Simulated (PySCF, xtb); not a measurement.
Mg4, SMILES [Mg]12[Mg]3[Mg]1[Mg]23 (connectivity only; charge and spin as stated), neutral, multiplicity 1.

GFN2-xTB (xtb) at its own geometry gives an orbital gap of 4.70 eV and a dipole moment of 0.00 D.

Geometry optimised at PBE0-D3(BJ)/def2-TZVP.

Q: What does PBE/def2-TZVPD (PySCF) give? (An estimate is asked for; the answer gives what the named calculation found.)

A: gap 2.00 eV (levels -4.47 and -2.47 eV), dipole 0.00 D.
